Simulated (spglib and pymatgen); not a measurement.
The cell below is in an arbitrary setting: basis, origin, orientation and order of atoms are not standard.

```yaml
crystal:
  lattice:
    - [-1.84827, -1.31166, -3.56667]
    - [-3.89095, 2.37571, -3.86419]
    - [-0.68641, 3.96963, -6.11098]
  atoms:
    - { symbol: B, position: [0.68502, 0.14021, 0.71200] }
    - { symbol: Eu, position: [0.68502, 0.14021, 0.21200] }
    - { symbol: Rh, position: [0.18502, 0.64021, 0.71200] }
    - { symbol: Rh, position: [0.68502, 0.64021, 0.21200] }
    - { symbol: Rh, position: [0.18502, 0.14021, 0.71200] }
```

Task: What is the symmetry of this crystal? Give space group, standard cell and sites.

Result: Cubic, point group m-3m, Pearson symbol cP5, cubic perovskite structure; the primitive cell holds 5 atoms. Sites, in one of the equivalent choices of origin:

Space group Pm-3m (No. 221); a = b = c = 4.2258 Å, α = β = γ = 90.00°

```
atom  site  symmetry       x       y       z
----  ----  --------  ------  ------  ------
Eu      1a      m-3m  0.0000  0.0000  0.0000
B       1b      m-3m  0.5000  0.5000  0.5000
Rh      3c    4/mm.m  0.0000  0.5000  0.5000
```

Coordinates from mp-510377 of the Materials Project (computed, not measured). (spglib and pymatgen; tolerance 0.01 Å.)
